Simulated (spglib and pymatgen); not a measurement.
**HfGa2 in I4₁/amd**

Space group I4₁/amd, origin choice 1 (No. 141); a = b = 4.028 Å, c = 25.339 Å, α = β = γ = 90.00°

| atom | site | symmetry | x | y | z |
|---|---|---|---|---|---|
| Hf | 8e | 2mm. | 0.0000 | 0.0000 | 0.4247 |
| Ga | 8e | 2mm. | 0.0000 | 0.0000 | 0.2494 |
| Ga | 8e | 2mm. | 0.0000 | 0.0000 | 0.0884 |

**Question.** Generate every atomic position in the conventional cell.

**Answer.** 24 atoms, in fractional coordinates:

```tsv
atom	x	y	z
Hf	0.0000	0.0000	0.4247
Hf	0.0000	0.0000	0.5753
Hf	0.0000	0.5000	0.6747
Hf	0.0000	0.5000	0.8253
Hf	0.5000	0.0000	0.1747
Hf	0.5000	0.0000	0.3253
Hf	0.5000	0.5000	0.0753
Hf	0.5000	0.5000	0.9247
Ga	0.0000	0.0000	0.2494
Ga	0.0000	0.0000	0.7506
Ga	0.0000	0.5000	0.0006
Ga	0.0000	0.5000	0.4994
Ga	0.5000	0.0000	0.5006
Ga	0.5000	0.0000	0.9994
Ga	0.5000	0.5000	0.2506
Ga	0.5000	0.5000	0.7494
Ga	0.0000	0.0000	0.0884
Ga	0.0000	0.0000	0.9116
Ga	0.0000	0.5000	0.1616
Ga	0.0000	0.5000	0.3384
Ga	0.5000	0.0000	0.6616
Ga	0.5000	0.0000	0.8384
Ga	0.5000	0.5000	0.4116
Ga	0.5000	0.5000	0.5884
```

Coordinates from mp-11440 of the Materials Project (computed, not measured). Worked out with spglib and pymatgen to 0.01 Å.
